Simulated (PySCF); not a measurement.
Heteroatom series: benzo-fused heterole. Isolated molecules, 0 K electronic values unless said otherwise. Strings in code marks are SMILES.

All values below come from PBE-D3(BJ)/def2-TZVP // PBE0-D3(BJ)/def2-SVP (PySCF). Excitations are Tamm–Dancoff values on a coarser integration grid. The basis has no diffuse functions, so Rydberg states are missing or too high.

```csv
species,HOMO–LUMO gap (eV),HOMO (eV),S1 excitation (TDA) (eV),dipole moment (D),S1–T1 gap (TDA) (eV),S1 oscillator strength
E = [NH] (`c1ccc2c(cc[nH]2)c1`),[?],-5.02,[?],2.26,1.18,[?]
E = N(C) (`c1c2ccn(c2ccc1)C`),3.71,-4.91,4.37,2.45,1.06,0.058
E = [AlH] (`[CH]1=Cc2cccc[c]2[AlH]1`),2.75,-5.60,3.11,0.54,[?],[?]
E = B(C) (`CB1C=Cc2ccccc21`),2.30,-5.48,2.70,[?],0.71,0.007
```

Task: What belongs in the gaps?

Result: 
- E = [NH] (`c1ccc2c(cc[nH]2)c1`), HOMO–LUMO gap (eV): 3.82
- E = [NH] (`c1ccc2c(cc[nH]2)c1`), S1 excitation (TDA) (eV): 4.56
- E = [NH] (`c1ccc2c(cc[nH]2)c1`), S1 oscillator strength: 0.056
- E = [AlH] (`[CH]1=Cc2cccc[c]2[AlH]1`), S1–T1 gap (TDA) (eV): 0.67
- E = [AlH] (`[CH]1=Cc2cccc[c]2[AlH]1`), S1 oscillator strength: 0.028
- E = B(C) (`CB1C=Cc2ccccc21`), dipole moment (D): 0.44
